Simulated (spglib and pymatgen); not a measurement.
# Ca(B₂Pt₃)₂ in P-3m1

Space group P-3m1 (No. 164); a = b = 6.1150 Å, c = 5.2835 Å, α = β = 90.00°, γ = 120.00°

```csv
atom,site,symmetry,x,y,z
Ca,1b,-3m.,0.0000,0.0000,0.5000
B,2d,3m.,0.3333,0.6667,0.4248
B,2d,3m.,0.3333,0.6667,0.0729
Pt,6i,.m.,0.5177,0.0354,0.2497
```

All Ca atoms are moved by 0.15 Å along [010], the rest is kept.

Question: Which space group has the crystal after this change?

Answer: Monoclinic, point group 2 (order 2, from 12), Pearson symbol mS22. Sites in one of the equivalent settings:

Space group C2 (No. 5); a = 10.592 Å, b = 6.115 Å, c = 5.283 Å, α = β = γ = 90.00°

```
atom  site  symmetry       x       y       z
----  ----  --------  ------  ------  ------
Ca      2b         2  0.5000  0.5245  0.5000
B       4c         1  0.3333  0.0000  0.5752
B       4c         1  0.1667  0.5000  0.0729
Pt      4c         1  0.2588  0.2235  0.2497
Pt      4c         1  0.2412  0.2765  0.7503
Pt      4c         1  0.4823  0.0000  0.2497
```

Coordinates from mp-1227448 of the Materials Project (computed, not measured). By spglib and pymatgen, symprec 0.01 Å.
